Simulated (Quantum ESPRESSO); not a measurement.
```yaml
crystal:
  lattice:
    - [0.00000, 4.66576, 4.66576]
    - [4.66576, 0.00000, 4.66576]
    - [4.66576, 4.66576, 0.00000]
  atoms:
    - { symbol: Cs, position: [0.25000, 0.25000, 0.25000] }
    - { symbol: Cs, position: [0.75000, 0.75000, 0.75000] }
    - { symbol: Tl, position: [0.00000, 0.00000, 0.00000] }
    - { symbol: Ga, position: [0.50000, 0.50000, 0.50000] }
    - { symbol: F, position: [0.29205, 0.70795, 0.70795] }
    - { symbol: F, position: [0.70795, 0.29205, 0.29205] }
    - { symbol: F, position: [0.70795, 0.29205, 0.70795] }
    - { symbol: F, position: [0.29205, 0.70795, 0.29205] }
    - { symbol: F, position: [0.70795, 0.70795, 0.29205] }
    - { symbol: F, position: [0.29205, 0.29205, 0.70795] }
```
The cell comes from the Materials Project (a computed structure). It is Cs2TlGaF6 in Fm-3m; whether this form has been observed was not checked. Stability against distortions was not tested.

A lattice sum over point charges, one formal value an element (Cs +1, Tl +1, Ga +3, F -1), with no Sternheimer factor, costs far less than a self-consistent run. Taken along the main axis of each site's self-consistent tensor, it gives:

| site | V along that axis, point charges (a.u.) |
|---|---|
| F (atoms 5, 6, 7, 8, 9, 10) | 0.102 |

### Question
How do the values of the PAW reconstruction of the field gradient on a scalar-relativistic PBE ground state (a modified build of Quantum ESPRESSO, JTH datasets) compare?

### Answer
```csv
site,"Vzz, PAW (a.u.)",PAW over point charges
F,1.011,9.9
```
  Cores are frozen. Against all-electron runs on small test molecules, this scheme's |Vzz| missed by −6 to +4 % (−29 % in KF) on F.
